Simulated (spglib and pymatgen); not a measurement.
Space group P-6m2 (No. 187); a = b = 2.7431 Å, c = 8.7192 Å, α = β = 90.00°, γ = 120.00°

| atom | site | symmetry | x | y | z |
|---|---|---|---|---|---|
| Tc | 1f | -6m2 | 0.6667 | 0.3333 | 0.5000 |
| Tc | 2h | 3m. | 0.3333 | 0.6667 | 0.2492 |
| Os | 1e | -6m2 | 0.6667 | 0.3333 | 0.0000 |

In a 2×2×2 supercell of the conventional cell, repeated periodically, the Os atom at (0.6667, 0.3333, 0.0000) of the first cell is removed; no atom relaxes.

**Question.** What space group results, and how do the sites split?

**Answer.** Hexagonal, point group -6m2 (order 12, from 12), Pearson symbol hP31. (No energy is implied.) Sites in one of the equivalent settings:

Space group P-6m2 (No. 187); a = 5.4862 Å, b = 5.4862 Å, c = 17.4384 Å, α = 90.00°, β = 90.00°, γ = 120.00°

```
atom  site  symmetry       x       y       z
----  ----  --------  ------  ------  ------
Tc      2g       3m.  0.0000  0.0000  0.2500
Tc      6n       .m.  0.5000  0.5000  0.2500
Tc      6n       .m.  0.3333  0.1667  0.1246
Tc      6n       .m.  0.3333  0.1667  0.3754
Tc      2h       3m.  0.3333  0.6667  0.1246
Tc      2h       3m.  0.3333  0.6667  0.3754
Os      1b      -6m2  0.0000  0.0000  0.5000
Os      3j       mm2  0.0000  0.5000  0.0000
Os      3k       mm2  0.5000  0.5000  0.5000
```

Structure: Materials Project mp-1217407, relaxed with DFT. Analysis: spglib and pymatgen, 0.01 Å.
